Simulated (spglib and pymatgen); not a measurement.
**KGd(MoO₄)₂: a form to analyse**

Space group P-1 (No. 2); a = 5.371 Å, b = 7.044 Å, c = 10.845 Å, α = 94.30°, β = 103.16°, γ = 112.41°

```
atom  site  symmetry       x       y       z
----  ----  --------  ------  ------  ------
K       2i         1  0.1901  0.3047  0.5569
Gd      2i         1  0.3065  0.1850  0.9382
Mo      2i         1  0.0434  0.4286  0.1697
Mo      2i         1  0.4247  0.0608  0.2827
O       2i         1  0.2359  0.4135  0.3190
O       2i         1  0.7265  0.1873  0.0845
O       2i         1  0.2873  0.4836  0.0683
O       2i         1  0.0569  0.3583  0.8083
O       2i         1  0.4256  0.1248  0.7505
O       2i         1  0.1741  0.0587  0.1284
O       2i         1  0.7090  0.3047  0.3461
O       2i         1  0.7475  0.0005  0.5970
```

With the formal charges K +1, Gd +3, Mo +6, O -2, give the electrostatic site potentials and the Ewald energy per formula unit.

Ewald energy -607.64 eV per KGd(MoO4)2 (-58628 kJ/mol). Potentials: K (2i) -18.42 V, Gd (2i) -27.51 V, Mo (2i at 0.043, 0.429, 0.170) -56.34 V, Mo (2i at 0.425, 0.061, 0.283) -58.99 V, O (2i at 0.236, 0.413, 0.319) 23.70 V, O (2i at 0.726, 0.187, 0.084) 30.09 V, O (2i at 0.287, 0.484, 0.068) 29.71 V, O (2i at 0.057, 0.358, 0.808) 27.30 V, O (2i at 0.426, 0.125, 0.751) 25.96 V, O (2i at 0.174, 0.059, 0.128) 29.38 V, O (2i at 0.709, 0.305, 0.346) 23.38 V, O (2i at 0.748, 0.000, 0.597) 21.64 V (zero of potential: the cell average). This is the point-charge term alone, without repulsion, polarisation or covalency.

Coordinates from mp-1190148 of the Materials Project (computed, not measured). (spglib and pymatgen; tolerance 0.01 Å.)
